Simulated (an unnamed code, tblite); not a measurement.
Bond stretch in SMILES C[SeH] (CH₄Se). The C1–Se5 bond (C1 also carries H, H, H; Se5 carries H) is varied alone, starting from the PBE0/def2-TZVP optimised geometry.

- GFN2-xTB, 300 K electronic temperature (tblite)
- RCCSDT = unnamed code with CCSDT on RHF/cc-pVDZ, cores with 3d frozen
- UCCSD = CCSD on UHF/cc-pVDZ, cores with 3d frozen (unnamed code)
- RCCSD(T) = CCSD(T) on RHF/cc-pVDZ, cores with 3d frozen (unnamed code)
- CASSCF(2,2)/cc-pVDZ (unnamed code)

Energies are in kcal/mol, each relative to the lowest point of its own curve near equilibrium.

```tsv
R / Å	GFN2-xTB	RCCSDT	UCCSD	RCCSD(T)	CASSCF(2,2)
1.56	58.4	67.7	67.2	67.6	70.8
1.66	26.3	32.4	32.0	32.3	34.8
1.73	13.3	17.2	16.9	17.2	19.1
1.81	4.8	6.8	6.5	6.7	8.0
1.88	1.1	2.0	1.8	1.9	2.7
1.95	0.0	0.1	0.0	0.1	0.3
1.98	0.1	0.0	0.0	0.0	0.0
2.06	1.8	1.3	1.4	1.3	0.7
2.17	6.3	5.6	6.1	5.7	4.1
2.24	10.1	9.3	10.0	9.4	7.3
2.45	23.5	22.4	24.4	22.5	18.7
2.61	34.2	32.4	36.0	32.6	27.4
2.88	50.7	46.7	51.8	46.9	39.9
3.21	65.9	—	61.7	—	49.8
3.52	74.5	—	65.1	—	54.8
3.92	79.7	—	66.6	—	57.6
4.33	81.5	—	67.2	—	58.6
4.76	81.9	—	67.5	—	59.0
5.33	82.1	—	67.6	—	59.2
5.85	82.2	—	67.7	—	59.2
6.86	82.2	—	67.7	—	59.2
```

At the longest distance, 6.86 Å, GFN2-xTB lies highest above its minimum (82.2 kcal/mol) and CASSCF(2,2) lowest (59.2 kcal/mol).

A dash means that the run gave no value there, or that the column was ended at a point which the program doubted or which failed a test of continuity chosen for this set; such a test can also cut sound points.

The T1 diagnostic of CCSD on the restricted reference of RCCSDT, RCCSD(T) exceeds 0.045 at 3.52 to 6.86 Å. The unrestricted determinant behind UCCSD is spin-contaminated at 2.45 to 6.86 Å (<S²> up to 1.0, against 0.00 for a pure singlet).
